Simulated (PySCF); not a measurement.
Gas-phase reaction: TiCl₂(OH)₂ + 2 Cl₂ + TiO₂ = 2 TiOCl₂ + 2 HOCl

Energies from PySCF, thermal terms from the rigid-rotor harmonic-oscillator model, ideal gas at 1 bar. † marks an energy on the PBE0/def2-TZVP geometry and frequencies; other levels use their own. MP2 freezes the core. All species are closed-shell singlets. B3LYP is the form with VWN-RPA correlation. TiCl₂(OH)₂: computed as isolated molecules; such fragments, hydroxides, amides, oligomers or adducts are transient or little studied in the gas. MP2 isn't extrapolated to the basis-set limit. Warning, point group unlike the PBE0 one: TiOCl₂ (PBE/def2-SVP).

| level | ΔH°(298 K), kJ |
|---|---|
| B3LYP/def2-TZVP† | … |
| BLYP/def2-TZVP† | … |
| HF/def2-TZVP† | … |
| MP2/def2-SVP† | -77 |
| PBE/def2-SVP | 3 |
| PBE0/def2-QZVP† | … |
| r2SCAN/def2-TZVP† | 8 |
| ωB97X-V/def2-TZVP† | -18 |

Complete the blanks.


- B3LYP/def2-TZVP†, ΔH°(298 K), kJ: 3
- BLYP/def2-TZVP†, ΔH°(298 K), kJ: 18
- HF/def2-TZVP†, ΔH°(298 K), kJ: -68
- PBE0/def2-QZVP†, ΔH°(298 K), kJ: -8
